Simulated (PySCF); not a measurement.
Gas-phase reaction: borazine + 3 BCl₃.NH₃ + BCl₃ ⇌ 6 BCl₂NH₂ + BH₃

Method: PySCF energies plus ideal-gas RRHO corrections (1 bar). † marks an energy on the PBE0/def2-TZVP geometry and frequencies; other levels use their own. MP2 freezes the core. 6-31G* has spherical d functions here. All species are closed-shell singlets. B3LYP is the form with VWN-RPA correlation. Adducts (BCl₃.NH₃) have no counterpoise correction, and HF, PBE, BLYP, B3LYP and PBE0 lack dispersion. BCl₃.NH₃, BCl₂NH₂: computed as isolated molecules; such fragments, hydroxides, amides, oligomers or adducts are transient or little studied in the gas. MP2 isn't extrapolated to the basis-set limit.

```csv
level,"ΔH°(298 K), kJ"
B3LYP/6-31G*,159
BLYP/def2-TZVP†,70
HF/6-31G*,91
M06-2X/def2-TZVP†,(withheld)
MP2/def2-SVP†,(withheld)
PBE/def2-TZVP†,156
LDA/def2-TZVP†,283
ωB97M-V/def2-TZVP†,(withheld)
ωB97X-V/def2-TZVP†,(withheld)
```

Question: What belongs in the gaps?

Answer: 
- M06-2X/def2-TZVP†, ΔH°(298 K), kJ: 192
- MP2/def2-SVP†, ΔH°(298 K), kJ: 220
- ωB97M-V/def2-TZVP†, ΔH°(298 K), kJ: 182
- ωB97X-V/def2-TZVP†, ΔH°(298 K), kJ: 182
